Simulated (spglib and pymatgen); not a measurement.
**TmGa2Pd in Cmcm**

Space group Cmcm (No. 63); a = 4.3705 Å, b = 10.0012 Å, c = 6.5169 Å, α = β = γ = 90.00°

```json
[
 {"atom": "Tm", "site": "4c", "symmetry": "m2m", "x": "0.0000", "y": "0.0877", "z": "0.7500"},
 {"atom": "Ga", "site": "8f", "symmetry": "m..", "x": "0.0000", "y": "0.6270", "z": "0.0535"},
 {"atom": "Pd", "site": "4c", "symmetry": "m2m", "x": "0.0000", "y": "0.2014", "z": "0.2500"}
]
```

### Question
Decompose the zone-centre vibrations into irreducible representations and say which are IR or Raman active.

### Answer
Point group mmm, 8 atoms in the primitive cell, 24 modes. Γ = 4Ag + 3B1g + B2g + 4B3g + Au + 4B1u + 4B2u + 3B3u. Acoustic: B1u + B2u + B3u. IR active: 3B1u + 3B2u + 2B3u. Raman active: 4Ag + 3B1g + B2g + 4B3g. Silent: Au. (Labels as in phonopy's character tables, standard setting.)

The structure is the DFT-relaxed one (GGA, GGA+U or r2SCAN) of Materials Project entry mp-11392. By spglib and pymatgen, symprec 0.01 Å.
